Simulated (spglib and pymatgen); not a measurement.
This cell was written in a non-standard basis with a shifted origin.

```yaml
crystal:
  lattice:
    - [0.00000, -4.20233, 0.00000]
    - [0.00000, 0.00000, 7.22149]
    - [-6.89762, -4.20233, -7.22149]
  atoms:
    - { symbol: Dy, position: [0.29578, 0.37951, 0.07137] }
    - { symbol: Dy, position: [0.27874, 0.39655, 0.58841] }
    - { symbol: Dy, position: [0.77874, 0.81143, 0.08841] }
    - { symbol: Dy, position: [0.79578, 0.79439, 0.57137] }
    - { symbol: Ge, position: [0.08928, 0.20513, 0.77787] }
    - { symbol: Ge, position: [0.58928, 0.38177, 0.27787] }
    - { symbol: Ge, position: [0.98524, 0.98581, 0.38191] }
    - { symbol: Ge, position: [0.48524, 0.80917, 0.88191] }
    - { symbol: Ni, position: [0.09575, 0.20557, 0.27140] }
    - { symbol: Ni, position: [0.97877, 0.98537, 0.88838] }
    - { symbol: Ni, position: [0.47877, 0.82255, 0.38838] }
    - { symbol: Ni, position: [0.59575, 0.36839, 0.77140] }
```

### Question
Determine the space group and list the independent atoms.

### Answer
Orthorhombic, point group mmm, Pearson symbol oP12; the primitive cell holds 12 atoms. Sites, in one of the equivalent choices of origin:

Space group Pnma (No. 62); a = 6.898 Å, b = 4.202 Å, c = 7.221 Å, α = 90.00°, β = 90.00°, γ = 90.00°

```
atom  site  symmetry       x       y       z
----  ----  --------  ------  ------  ------
Dy      4c       .m.  0.0085  0.7500  0.2926
Ni      4c       .m.  0.1915  0.2500  0.0814
Ge      4c       .m.  0.3020  0.2500  0.4117
```

Coordinates from mp-1102455 of the Materials Project (computed, not measured). By spglib and pymatgen, symprec 0.01 Å.
